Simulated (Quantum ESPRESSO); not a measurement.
# Electric field gradients in NaTl3F6

```xyz
10
Lattice="0.0000 4.3747 4.3747 4.3747 0.0000 4.3747 4.3747 4.3747 0.0000" Properties=species:S:1:pos:R:3 pbc="T T T"
Na     0.0000     0.0000     0.0000
Tl     2.1873     2.1873     2.1873
Tl     6.5620     6.5620     6.5620
Tl     4.3747     4.3747     4.3747
F      2.2109     4.3747     4.3747
F      6.5385     4.3747     4.3747
F      4.3747     2.2109     4.3747
F      4.3747     6.5385     4.3747
F      4.3747     4.3747     2.2109
F      4.3747     4.3747     6.5385
```
The geometry is a computed Materials Project entry, not a measured one. It is NaTl3F6 in Fm-3m; whether this form has been observed was not checked. Stability against distortions was not tested.

Convention: |Vzz| is the largest principal value, η_Q = (Vxx − Vyy)/Vzz, |C_Q| = |eQVzz/h|. Cores are frozen. Against all-electron runs on small test molecules, this scheme's |Vzz| missed by −6 to +4 % (−29 % in KF) on F.

Quadrupole moments taken as inputs (sizes, barn, from the tables of PySCF and pymatgen): ²³Na 0.104.

Q: What do the calculations give at each independent site (field gradients by the PAW reconstruction of the field gradient on a scalar-relativistic PBE ground state (a modified build of Quantum ESPRESSO, JTH datasets), 30 Ha, k-mesh 5×5×5 through Γ)?

A: 
```
site                         site symmetry  Vzz (a.u.)   η_Q  ∣C_Q∣ (MHz)
---------------------------  -------------  ----------  ----  -----------
Na (atom 1)                           m-3m           0     –     0 (²³Na)
Tl1 (atoms 2, 3)                      -43m           0     –            –
Tl2 (atom 4)                          m-3m           0     –            –
F (atoms 5, 6, 7, 8, 9, 10)            4mm       0.882  0.00            –
```
